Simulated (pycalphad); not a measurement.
Phase fractions of W-12.7Al (at.%)

Computed with pycalphad from the COST 507 light-alloy database (1999), at 1 atm. No gas phase is included, though pure Al would boil below 3050 K. The database dates from 1999; later assessments differ in places, in temperatures and in the compounds included. Phase fractions are per mole of atoms. Kinetics are ignored, which matters at the lower temperatures.

```json
[
 {"T (K)": "3050", "bcc": "0.841", "liquid": "0.159", "AL2W": "-", "AL4W": "-"},
 {"T (K)": "2900", "bcc": "0.858", "liquid": "0.142", "AL2W": "-", "AL4W": "-"},
 {"T (K)": "2750", "bcc": "0.873", "liquid": "0.127", "AL2W": "-", "AL4W": "-"},
 {"T (K)": "2600", "bcc": "0.885", "liquid": "0.115", "AL2W": "-", "AL4W": "-"},
 {"T (K)": "2450", "bcc": "0.898", "liquid": "0.102", "AL2W": "-", "AL4W": "-"},
 {"T (K)": "2300", "bcc": "0.911", "liquid": "0.089", "AL2W": "-", "AL4W": "-"},
 {"T (K)": "2150", "bcc": "0.925", "liquid": "0.075", "AL2W": "-", "AL4W": "-"},
 {"T (K)": "2000", "bcc": "0.945", "liquid": "0.055", "AL2W": "-", "AL4W": "-"},
 {"T (K)": "1850", "bcc": "0.963", "liquid": "-", "AL2W": "0.037", "AL4W": "-"},
 {"T (K)": "1700", "bcc": "1.000", "liquid": "-", "AL2W": "-", "AL4W": "-"},
 {"T (K)": "1325", "bcc": "0.989", "liquid": "-", "AL2W": "-", "AL4W": "0.011"},
 {"T (K)": "1175", "bcc": "0.960", "liquid": "-", "AL2W": "-", "AL4W": "0.040"},
 {"T (K)": "1025", "bcc": "0.936", "liquid": "-", "AL2W": "-", "AL4W": "0.064"},
 {"T (K)": "875", "bcc": "0.914", "liquid": "-", "AL2W": "-", "AL4W": "0.086"},
 {"T (K)": "725", "bcc": "0.893", "liquid": "-", "AL2W": "-", "AL4W": "0.107"},
 {"T (K)": "575", "bcc": "0.875", "liquid": "-", "AL2W": "-", "AL4W": "0.125"}
]
```

Database names, with the compositions (at.%) that they take in these runs: AL2W: Al 67 W 33; AL4W: Al 80 W 20.
